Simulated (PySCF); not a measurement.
Gas-phase reaction: SnH₃F + HF = SnH₄ + F₂

Method: PySCF energies (xtb for GFN2) plus ideal-gas RRHO corrections (1 bar). † marks an energy on the PBE0/def2-TZVP geometry and frequencies; other levels use their own. MP2 and CCSD(T) freeze the core. All species are closed-shell singlets. Sn: scalar-relativistic def2 core potential, no spin-orbit coupling. SnH₃F: computed as isolated molecules; such fragments, hydroxides, amides, oligomers or adducts are transient or little studied in the gas. MP2 isn't extrapolated to the basis-set limit. CCSD(T) isn't extrapolated to the basis-set limit.

```csv
level,"ΔH°(298 K), kJ"
CCSD(T)/def2-SVP†,(withheld)
GFN2-xTB,405
MP2/def2-TZVPP†,(withheld)
PBE0/def2-SVP†,533
r2SCAN/def2-TZVP†,565
ωB97M-V/def2-TZVP†,(withheld)
```

Fill in the missing entries.


- CCSD(T)/def2-SVP†, ΔH°(298 K), kJ: 544
- MP2/def2-TZVPP†, ΔH°(298 K), kJ: 609
- ωB97M-V/def2-TZVP†, ΔH°(298 K), kJ: 569
